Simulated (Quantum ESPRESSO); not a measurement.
Worked example: self-consistent single point of ZnO (P6_3mc, 8 atoms in the cell) in Quantum ESPRESSO

Method of the run: PBE, PSlibrary PAW (PBE) pseudopotentials (plane waves; Quantum ESPRESSO).

This input was run:

```fortran
&CONTROL
 calculation = 'scf',
 outdir = './tmp',
 pseudo_dir = './',
 tprnfor = .true.,
 tstress = .true.,
/
&SYSTEM
 ibrav = 0,
 nat = 8,
 ntyp = 2,
 ecutwfc = 55,
 ecutrho = 330,
 occupations = 'smearing',
 smearing = 'gaussian',
 degauss = 0.0073499,
/
&ELECTRONS
 conv_thr = 1.0d-10,
/
ATOMIC_SPECIES
Zn    65.3800  Zn.pbe-dn-kjpaw_psl.1.0.0.UPF
O     15.9990  O.pbe-n-kjpaw_psl.0.1.UPF
ATOMIC_POSITIONS {crystal}
Zn    0.000000000    0.000000000    0.000000000
Zn    0.000000000    0.000000000    0.500000000
Zn    0.666666667    0.333333333    0.750180000
Zn    0.333333333    0.666666667    0.250180000
O     0.000000000    0.000000000    0.812160000
O     0.000000000    0.000000000    0.312160000
O     0.666666667    0.333333333    0.563290000
O     0.333333333    0.666666667    0.063290000
K_POINTS {automatic}
8 8 2  0 0 0
CELL_PARAMETERS {angstrom}
   3.149973208     0.000000000     0.000000000
  -1.574986604     2.727956820     0.000000000
   0.000000000     0.000000000    10.312204000
```

Output (repeated stretches shortened):

```
     file Zn.pbe-dn-kjpaw_psl.1.0.0.UPF: wavefunction(s)  4S 3D renormalized
     file O.pbe-n-kjpaw_psl.0.1.UPF: wavefunction(s)  2P renormalized
     Message from routine setup:
     using ibrav=0 with symmetry is DISCOURAGED, use correct ibrav instead
     G-vector sticks info
     --------------------
     sticks:   dense  smooth     PW     G-vecs:    dense   smooth      PW
     Sum         805     547    163                60473    32871    5433

     bravais-lattice index     =            0
     lattice parameter (alat)  =       5.9526  a.u.
     unit-cell volume          =     597.9880 (a.u.)^3
     number of atoms/cell      =            8
     number of atomic types    =            2
     number of electrons       =        72.00
     number of Kohn-Sham states=           43
     kinetic-energy cutoff     =      55.0000  Ry
     charge density cutoff     =     330.0000  Ry
     scf convergence threshold =      1.0E-10
     mixing beta               =       0.7000
     number of iterations used =            8  plain     mixing
     Exchange-correlation= SLA  PW   PBX  PBC
                           (   1   4   3   4   0   0   0)

     crystal axes: (cart. coord. in units of alat)
               a(1) = (   1.000000   0.000000   0.000000 )
               a(2) = (  -0.500000   0.866025   0.000000 )
               a(3) = (   0.000000   0.000000   3.273743 )

     reciprocal axes: (cart. coord. in units 2 pi/alat)
               b(1) = (  1.000000  0.577350 -0.000000 )
               b(2) = (  0.000000  1.154701  0.000000 )
               b(3) = (  0.000000 -0.000000  0.305461 )

     ./Zn.pbe-dn-kjpaw_psl.1.0.0.UPF
     Pseudo is Projector augmented-wave + core cor, Zval = 12.0
     Shape of augmentation charge: PSQ
     Using radial grid of 1201 points,  6 beta functions with:
     Q(r) pseudized with 0 coefficients

     ./O.pbe-n-kjpaw_psl.0.1.UPF
     Pseudo is Projector augmented-wave + core cor, Zval =  6.0
     Shape of augmentation charge: BESSEL
     Using radial grid of 1095 points,  4 beta functions with:
     Q(r) pseudized with 0 coefficients

     atomic species   valence    mass     pseudopotential
     Zn               12.00    65.38000     Zn( 1.00)
     O                 6.00    15.99900     O ( 1.00)

     12 Sym. Ops. (no inversion) found ( 6 have fractional translation)

   Cartesian axes

     site n.     atom                  positions (alat units)
         1        Zn     tau(   1) = (   0.0000000   0.0000000   0.0000000  )
         2        Zn     tau(   2) = (   0.0000000   0.0000000   1.6368717  )
         3        Zn     tau(   3) = (   0.5000000   0.2886751   2.4558968  )
         4        Zn     tau(   4) = (  -0.0000000   0.5773503   0.8190251  )
         5        O      tau(   5) = (   0.0000000   0.0000000   2.6588034  )
         6        O      tau(   6) = (   0.0000000   0.0000000   1.0219317  )
         7        O      tau(   7) = (   0.5000000   0.2886751   1.8440669  )
         8        O      tau(   8) = (  -0.0000000   0.5773503   0.2071952  )

     number of k points=    20  Gaussian smearing, width (Ry)=  0.0073
                       cart. coord. in units 2pi/alat
        k(    1) = (   0.0000000   0.0000000   0.0000000), wk =   0.0156250
        k(    2) = (   0.0000000   0.0000000  -0.1527304), wk =   0.0156250
        k(    3) = (   0.0000000   0.1443376   0.0000000), wk =   0.0937500
   [... 17 lines left out ...]

     Dense  grid:    60473 G-vectors     FFT dimensions: (  36,  36, 120)

     Smooth grid:    32871 G-vectors     FFT dimensions: (  30,  30,  96)

     Initial potential from superposition of free atoms

     starting charge      71.9857, renormalised to      72.0000

     Self-consistent Calculation

     iteration #  1     ecut=    55.00 Ry     beta= 0.70
     Davidson diagonalization with overlap
     ethr =  1.00E-02,  avg # of iterations =  2.9

     total energy              =   -1141.08644967 Ry
     estimated scf accuracy    <       1.42278636 Ry

     iteration #  2     ecut=    55.00 Ry     beta= 0.70
     Davidson diagonalization with overlap
     ethr =  1.98E-03,  avg # of iterations =  3.0

     total energy              =   -1141.45361225 Ry
     estimated scf accuracy    <       1.66392396 Ry

     iteration #  3     ecut=    55.00 Ry     beta= 0.70
     Davidson diagonalization with overlap
     ethr =  1.98E-03,  avg # of iterations =  2.0

     total energy              =   -1141.76535389 Ry
     estimated scf accuracy    <       0.01856252 Ry

   [... 9 blocks of this kind left out ...]

     iteration # 13     ecut=    55.00 Ry     beta= 0.70
     Davidson diagonalization with overlap
     ethr =  5.19E-13,  avg # of iterations =  4.5

     total energy              =   -1141.77665098 Ry
     estimated scf accuracy    <          2.7E-10 Ry

     iteration # 14     ecut=    55.00 Ry     beta= 0.70
     Davidson diagonalization with overlap
     ethr =  3.78E-13,  avg # of iterations =  2.0

     End of self-consistent calculation

          k = 0.0000 0.0000 0.0000 (  4085 PWs)   bands (ev):

   -10.2863  -9.9203  -9.8704  -9.4748   2.0002   2.0333   2.1392   2.3193
     2.3299   2.3299   2.4240   2.4240   2.4966   2.4966   2.5903   2.5903
     3.8192   3.8192   3.8435   3.8435   3.9329   3.9329   3.9906   3.9906
     4.2671   6.0741   6.0984   7.5409   7.5409   7.9868   7.9868   8.0055
     8.0055   8.3703   8.4309   8.4309   9.2361  11.8483  12.0389  14.0771
    16.6357  18.6368  18.9842

          k = 0.0000 0.0000-0.1527 (  4078 PWs)   bands (ev):

   -10.1752 -10.1752  -9.6007  -9.6007   2.0233   2.0233   2.2023   2.2023
     2.3653   2.3653   2.3653   2.3653   2.5547   2.5547   2.5547   2.5547
     3.8328   3.8328   3.8328   3.8328   3.9607   3.9607   3.9607   3.9607
     4.8604   4.8604   7.3883   7.3883   7.6773   7.6773   7.6773   7.6773
     8.3051   8.3051   8.3051   8.3051  10.3611  10.3611  13.3826  13.3826
    17.2794  17.2794  20.9297

   [... 18 blocks of this kind left out ...]

     the Fermi energy is     8.8412 ev

!    total energy              =   -1141.77665098 Ry
     estimated scf accuracy    <          1.8E-11 Ry
     smearing contrib. (-TS)   =      -0.00000000 Ry
     internal energy E=F+TS    =   -1141.77665098 Ry

     The total energy is F=E-TS. E is the sum of the following terms:
     one-electron contribution =    -283.93958334 Ry
     hartree contribution      =     227.60925955 Ry
     xc contribution           =    -219.36320271 Ry
     ewald contribution        =    -446.38454096 Ry
     one-center paw contrib.   =    -419.69858352 Ry

     convergence has been achieved in  14 iterations

     Forces acting on atoms (cartesian axes, Ry/au):

     atom    1 type  1   force =     0.00000000    0.00000000   -0.00072939
     atom    2 type  1   force =    -0.00000000   -0.00000000   -0.00072939
     atom    3 type  1   force =     0.00000000    0.00000000    0.00012265
     atom    4 type  1   force =     0.00000000    0.00000000    0.00012265
     atom    5 type  2   force =    -0.00000000   -0.00000000    0.00385613
     atom    6 type  2   force =    -0.00000000   -0.00000000    0.00385613
     atom    7 type  2   force =    -0.00000000    0.00000000   -0.00324939
     atom    8 type  2   force =    -0.00000000   -0.00000000   -0.00324939

     Total force =     0.007208     Total SCF correction =     0.000001

          total   stress  (Ry/bohr**3)                   (kbar)     P=      160.72
   0.00111080   0.00000000   0.00000000          163.41        0.00        0.00
   0.00000000   0.00111080   0.00000000            0.00      163.41        0.00
   0.00000000   0.00000000   0.00105599            0.00        0.00      155.34

   JOB DONE.
```

The run converged in 14 iterations.

The starting cell was generated: these elements placed on a structure prototype, without a prior relaxation; it need not be a known phase or ordering of this composition. Its lattice was rescaled by a random factor within 2.5 % of one. With a pressure of about 16 GPa the cell is away from its equilibrium volume at this level.

Cost on one core of a shared machine: roughly 80 s.
